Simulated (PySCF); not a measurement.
F3Si, SMILES F[Si](F)F (connectivity only; charge and spin as stated), charge +1, multiplicity 1.

Geometry optimised at TPSSh-D3(BJ)/def2-TZVP. The spin state was assumed, not searched. The isomer is the one that the SMILES or the coordinates give; other isomers of the formula were not compared.

All values below come from PBE/def2-TZVPD in PySCF.

Symmetry labels are those of the subgroup C2v that the program uses (full group D3h).

### Question
List the valence orbital energies around the gap with their symmetry. (Estimate from the structure and the level; the computed values follow.)

### Answer

```
orbital  symmetry  energy (eV)
-------  --------  -----------
HOMO−7         A1       -20.72
HOMO−6         B1       -20.72
HOMO−5         B2       -19.91
HOMO−4         B1       -19.25
HOMO−3         A1       -19.25
HOMO−2         B2       -18.97
HOMO−1         A2       -18.97
HOMO           B1       -18.26
LUMO           A1       -10.81
LUMO+1         B2        -9.41
LUMO+2         B1        -4.96
LUMO+3         A1        -4.96
```
